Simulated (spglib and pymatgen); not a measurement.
# NaLaMgWO₆ in P2₁/m

```cif
data_La2Mg2Na2O12W2
_chemical_formula_sum 'Na2 La2 Mg2 W2 O12'
_space_group_name_H-M_alt 'P21/m'
_space_group_IT_number 11
_space_group_name_Hall '-P 2yb'
_cell_length_a 5.61023
_cell_length_b 5.60551
_cell_length_c 7.95894
_cell_angle_alpha 90.000
_cell_angle_beta 90.056
_cell_angle_gamma 90.000
loop_
_atom_site_label
_atom_site_type_symbol
_atom_site_symmetry_multiplicity
_atom_site_Wyckoff_symbol
_atom_site_fract_x
_atom_site_fract_y
_atom_site_fract_z
_atom_site_occupancy
Na1 Na 2 e 0.73660 0.25000 0.00200 1
La1 La 2 e 0.75070 0.25000 0.49820 1
Mg1 Mg 2 e 0.24800 0.25000 0.24290 1
W1 W 2 e 0.24970 0.25000 0.76250 1
O1 O 2 e 0.16950 0.25000 0.98950 1
O2 O 2 e 0.32400 0.25000 0.50600 1
O3 O 4 f 0.51450 0.50410 0.22460 1
O4 O 4 f 0.00570 0.00950 0.69680 1
```

Q: How many optical modes are there at Γ, of which symmetry, and which show in IR and Raman spectra?

A: Point group 2/m, 20 atoms in the primitive cell, 60 modes. Γ = 18Ag + 12Bg + 12Au + 18Bu. Acoustic: Au + 2Bu. IR active: 11Au + 16Bu. Raman active: 18Ag + 12Bg. Silent: none. (Labels as in phonopy's character tables, standard setting.)

Q: Which tensor components does the point group allow?

A: 
| Quantity | Result |
|---|---|
| Point group | 2/m |
| Centre of inversion | yes |
| Chiral (Sohncke) group | no |
| Spontaneous polarisation | forbidden |
| Dielectric tensor | 4 independent; non-zero ε11, ε22, ε33, ε13 |
| Piezoelectric tensor | all zero |
| Elastic tensor | 13 independent; non-zero C11, C12, C13, C15, C22, C23, C25, C33, C35, C44, C46, C55, C66 |

(Cartesian frame: b along y, a along x; Voigt indices.)

The structure is the DFT-relaxed one (GGA, GGA+U or r2SCAN) of Materials Project entry mp-1173567. Worked out with spglib and pymatgen to 0.01 Å.
